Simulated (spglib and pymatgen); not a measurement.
## NaWO₃: one structure

This cell was written in a non-standard basis with a shifted origin.

```
NaWO3
1.0
   -2.01595    -2.13480    -2.67137
   -0.40928     3.22937    -2.27185
    5.00168     4.48584    -1.46061
Na O W
1 3 1
Direct
  0.36931   0.87898   0.91414
  0.86931   0.37898   0.91414
  0.36931   0.37898   0.41414
  0.86931   0.87898   0.41414
  0.36931   0.87898   0.41414
```

### Question
Find the space group, the conventional cell and the occupied Wyckoff positions.

### Answer
Cubic, point group m-3m, Pearson symbol cP5, cubic perovskite structure; the primitive cell holds 5 atoms. Sites, in one of the equivalent choices of origin:

Space group Pm-3m (No. 221); a = b = c = 3.9696 Å, α = β = γ = 90.00°

```tsv
atom	site	symmetry	x	y	z
Na	1b	m-3m	0.5000	0.5000	0.5000
W	1a	m-3m	0.0000	0.0000	0.0000
O	3d	4/mm.m	0.0000	0.0000	0.5000
```

Structure: Materials Project mp-19328, relaxed with DFT. Analysis: spglib and pymatgen, 0.01 Å.
